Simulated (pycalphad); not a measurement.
Computed with pycalphad from the COST 507 light-alloy database (1999), at 1 atm. These are 1990s assessments: newer ones move some temperatures and phases. Not assessed as a whole: an extrapolation from subsystems, which can miss ternary compounds.

Molar enthalpy of Al-0.23Cu-14.73Fe (at.%) in equilibrium (SER reference):

```json
[
 {"T (K)": "1850", "H (kJ/mol)": "48.25", "phases": "LIQUID"},
 {"T (K)": "1770", "H (kJ/mol)": "45.55", "phases": "LIQUID"},
 {"T (K)": "1690", "H (kJ/mol)": "42.87", "phases": "LIQUID"},
 {"T (K)": "1610", "H (kJ/mol)": "40.21", "phases": "LIQUID"},
 {"T (K)": "1530", "H (kJ/mol)": "37.57", "phases": "LIQUID"},
 {"T (K)": "1450", "H (kJ/mol)": "34.94", "phases": "LIQUID"},
 {"T (K)": "1410", "H (kJ/mol)": "33.64", "phases": "LIQUID"},
 {"T (K)": "1370", "H (kJ/mol)": "32.34", "phases": "LIQUID"},
 {"T (K)": "1290", "H (kJ/mol)": "21.68", "phases": "LIQUID + AL13FE4"},
 {"T (K)": "1210", "H (kJ/mol)": "16.38", "phases": "LIQUID + AL13FE4"},
 {"T (K)": "1130", "H (kJ/mol)": "12.43", "phases": "AL13FE4 + LIQUID"},
 {"T (K)": "1050", "H (kJ/mol)": "9.05", "phases": "AL13FE4 + LIQUID"},
 {"T (K)": "970", "H (kJ/mol)": "5.97", "phases": "AL13FE4 + LIQUID"},
 {"T (K)": "890", "H (kJ/mol)": "-1.13", "phases": "AL13FE4 + FCC_A1"},
 {"T (K)": "850", "H (kJ/mol)": "-2.43", "phases": "AL13FE4 + FCC_A1"},
 {"T (K)": "810", "H (kJ/mol)": "-3.70", "phases": "AL13FE4 + FCC_A1"},
 {"T (K)": "730", "H (kJ/mol)": "-6.15", "phases": "AL13FE4 + FCC_A1"},
 {"T (K)": "650", "H (kJ/mol)": "-8.52", "phases": "AL13FE4 + FCC_A1 + ALCU_THETA"},
 {"T (K)": "570", "H (kJ/mol)": "-10.84", "phases": "AL13FE4 + FCC_A1 + ALCU_THETA"}
]
```

Cooling from 1370 K to 890 K, across the freezing range, releases 33.5 kJ/mol, or 1070 J/g. The slope is 33 J/(mol K) in the liquid and 33 J/(mol K) just below the solidus, where it includes any heat of precipitation. Liquidus 1369 K, solidus 895 K. Changes were sought between steps of 40 K, so a narrower field can be missed.

Database names, with the compositions (at.%) that they take in these runs: AL13FE4: Al 76 Fe 24; ALCU_THETA: Al 67 Cu 33. FCC_A1 is fcc.
